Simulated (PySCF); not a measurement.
Input file for PySCF: D3(BJ) and D4 dispersion corrections on C3H10O2 (a complex), monomers drawn apart or pushed together.

```python
from pyscf import gto
from pyscf.dispersion import dftd3, dftd4

mol = gto.M(
    atom='''
    O    -0.50999344   -0.24998942    0.81977079
    H    -0.89635129    0.48937373    0.34103602
    H    -0.84043481   -0.16947427    1.73175371
    C     1.37389426   -1.09404968    5.39625882
    C     0.46571255    0.07829319    5.73458470
    C     1.03632668    1.41130656    5.29055834
    O    -0.81333165   -0.05826819    5.07640049
    H     2.33626758   -0.99073868    5.90139411
    H     1.54620341   -1.14097286    4.31981886
    H     0.93082240   -2.04001480    5.71841068
    H     0.28866576    0.10479376    6.81656808
    H     0.34431463    2.22045083    5.52577813
    H     1.21555784    1.40398695    4.21416711
    H     1.98186266    1.60513672    5.79870824
    H    -1.20192832   -0.90306187    5.33031529
    ''',
    basis='def2-svp',
    charge=0, spin=0, verbose=0, max_memory=1800)
d3, d4 = {}, {}
for xc in ['hf', 'pbe', 'blyp', 'revpbe', 'tpss', 'r2scan', 'b3lyp', 'pbe0', 'bhlyp', 'camb3lyp', 'b2plyp']:
    d3[xc] = float(dftd3.DFTD3Dispersion(mol, xc=xc, version='d3bj', atm=False).get_dispersion()['energy'])
    print(f'D3(BJ) {xc:10s} {d3[xc]:14.8f} Eh')
for xc in ['hf', 'pbe', 'blyp', 'revpbe', 'tpss', 'r2scan', 'b3lyp', 'pbe0', 'bhlyp', 'camb3lyp', 'b2plyp']:
    d4[xc] = float(dftd4.DFTD4Dispersion(mol, xc={'camb3lyp': 'cam-b3lyp'}.get(xc, xc), atm=True).get_dispersion()['energy'])
    print(f'D4     {xc:10s} {d4[xc]:14.8f} Eh')
```

Output:

```
D3(BJ) hf            -0.06308427 Eh
D3(BJ) pbe           -0.00814903 Eh
D3(BJ) blyp          -0.01631557 Eh
D3(BJ) revpbe        -0.02110942 Eh
D3(BJ) tpss          -0.00993390 Eh
D3(BJ) r2scan        -0.00237756 Eh
D3(BJ) b3lyp         -0.01323547 Eh
D3(BJ) pbe0          -0.00681243 Eh
D3(BJ) bhlyp         -0.00988226 Eh
D3(BJ) camb3lyp      -0.00578871 Eh
D3(BJ) b2plyp        -0.00585189 Eh
D4     hf            -0.02721017 Eh
D4     pbe           -0.00707303 Eh
D4     blyp          -0.01577182 Eh
D4     revpbe        -0.02534276 Eh
D4     tpss          -0.00952933 Eh
D4     r2scan        -0.00194979 Eh
D4     b3lyp         -0.01110107 Eh
D4     pbe0          -0.00592494 Eh
D4     bhlyp         -0.00741759 Eh
D4     camb3lyp      -0.00586190 Eh
D4     b2plyp        -0.00493555 Eh
```

The run finished.

Cost: roughly 0.05 core-seconds.
